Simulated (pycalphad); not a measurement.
Computed with pycalphad from the COST 507 light-alloy database (1999), at 1 atm. No gas phase is included, though pure Al would boil below 3050 K. These are 1990s assessments: newer ones move some temperatures and phases. Kinetics are ignored, which matters at the lower temperatures.

### Question
How does the equilibrium phase assembly of W-23.65Al (at.%) change on cooling from 3050 K to 550 K?

### Answer
| T (K) | phases above | phases below |
|---|---|---|
| 1925.6 | bcc + liquid | AL2W + bcc |
| 1602.6 | AL2W + bcc | AL7W3 + bcc |
| 1580.0 | AL7W3 + bcc | AL77W23 + bcc |
| 1571.0 | AL77W23 + bcc | AL4W + bcc |
Changes were sought between steps of 100 K, so a narrower field can be missed. At the top of the range, 3050 K, the alloy is not yet fully liquid: it holds bcc + liquid.

Database names, with the compositions (at.%) that they take in these runs: AL2W: Al 67 W 33; AL4W: Al 80 W 20.
